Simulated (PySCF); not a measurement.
Gas-phase reaction: AlH + 3 Cl + NH2 ⇌ AlCl3.NH3

Computed with PySCF and rigid-rotor harmonic-oscillator thermochemistry at 1 bar. † marks an energy on the PBE0/def2-TZVP geometry and frequencies; other levels use their own. CCSD(T) freezes the core. Open shells (unrestricted): Cl (multiplicity 2, electronic degeneracy 6), NH2 (multiplicity 2); the rest are closed-shell singlets. Spin-orbit splitting is ignored; it lowers the true energy and changes the entropy of Cl. Adducts (AlCl3.NH3) have no counterpoise correction, and HF, PBE, BLYP, B3LYP and PBE0 lack dispersion. CCSD(T) isn't extrapolated to the basis-set limit. The harmonic model lacks anharmonicity and excited electronic states, which grow with temperature; levels with a mode under 35 cm⁻¹ are left out. Soft modes under 120 cm⁻¹ make the harmonic entropy rough for AlCl3.NH3.

```json
[
 {"level": "BLYP/def2-TZVP†", "ΔE electronic, kJ": "-1512", "ΔH°(298 K), kJ": "-1470", "ΔS°(298 K), J/K": "-515", "ΔG°(1800 K), kJ": "-546"},
 {"level": "CCSD(T)/def2-SVP†", "ΔE electronic, kJ": "-1536", "ΔH°(298 K), kJ": "-1494", "ΔS°(298 K), J/K": "-515", "ΔG°(1800 K), kJ": "-570"},
 {"level": "PBE/def2-TZVP†", "ΔE electronic, kJ": "-1618", "ΔH°(298 K), kJ": "-1575", "ΔS°(298 K), J/K": "-515", "ΔG°(1800 K), kJ": "-652"},
 {"level": "PBE0/def2-QZVP†", "ΔE electronic, kJ": "-1618", "ΔH°(298 K), kJ": "-1575", "ΔS°(298 K), J/K": "-515", "ΔG°(1800 K), kJ": "-652"},
 {"level": "PBE0/def2-SVP†", "ΔE electronic, kJ": "-1636", "ΔH°(298 K), kJ": "-1594", "ΔS°(298 K), J/K": "-515", "ΔG°(1800 K), kJ": "-670"},
 {"level": "PBE0/def2-TZVP", "ΔE electronic, kJ": "-1617", "ΔH°(298 K), kJ": "-1575", "ΔS°(298 K), J/K": "-515", "ΔG°(1800 K), kJ": "-651"},
 {"level": "r2SCAN/def2-TZVP†", "ΔE electronic, kJ": "-1653", "ΔH°(298 K), kJ": "-1610", "ΔS°(298 K), J/K": "-515", "ΔG°(1800 K), kJ": "-687"},
 {"level": "ωB97M-V/def2-TZVP†", "ΔE electronic, kJ": "-1639", "ΔH°(298 K), kJ": "-1596", "ΔS°(298 K), J/K": "-515", "ΔG°(1800 K), kJ": "-673"}
]
```
ΔH° is lowest at r2SCAN/def2-TZVP† and highest at BLYP/def2-TZVP†. No reference value is set beside these.
